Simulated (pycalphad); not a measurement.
Source of the numbers: pycalphad with the COST 507 light-alloy database (1999); pressure 1 atm. The database dates from 1999; later assessments differ in places, in temperatures and in the compounds included. Amounts are mole fractions of atoms.

### Question
Give the equilibrium state of Ti-0.6394Mo (wt.%) at 827 °C.

### Answer
```
T = 1100.00 K, P = 101325 Pa, N = 1 mol of atoms
G = -51588 J/mol, H = 24311 J/mol, S = 69.00 J/(mol K)  (SER reference)
chemical potentials (J/mol): Ti -51503, Mo -78045
phase             fraction      x(Ti)      x(Mo)
HCP_A3              0.9365     0.9982     0.0018
BCC_A2              0.0635     0.9756     0.0244
```

BCC_A2 is bcc; HCP_A3 is hcp.
